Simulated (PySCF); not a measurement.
Gas-phase reaction: WO3 + O + 2 H → WO2(OH)2

Energies from PySCF, thermal terms from the rigid-rotor harmonic-oscillator model, ideal gas at 1 bar. † marks an energy on the PBE0/def2-TZVP geometry and frequencies; other levels use their own. MP2 freezes the core. Open shells (unrestricted): O (multiplicity 3), H (multiplicity 2); the rest are closed-shell singlets. Spin-orbit splitting is ignored; it lowers the true energy and changes the entropy of O. W: scalar-relativistic def2 core potential, no spin-orbit coupling. MP2 isn't extrapolated to the basis-set limit.

MP2/def2-SVP† gives ΔH°(298 K) = -1158 kJ.

Question: What do BLYP/def2-TZVP†, PBE/def2-SVP, HF/def2-TZVP† give?

Answer: BLYP/def2-TZVP†: -1223 kJ; PBE/def2-SVP: -1236 kJ; HF/def2-TZVP†: -991 kJ. For scale, ΔH°(298 K) is -1158 kJ at this level, -1276 kJ at ωB97M-V/def2-TZVP†, and runs from -1654 to -991 kJ over the 18 levels computed.
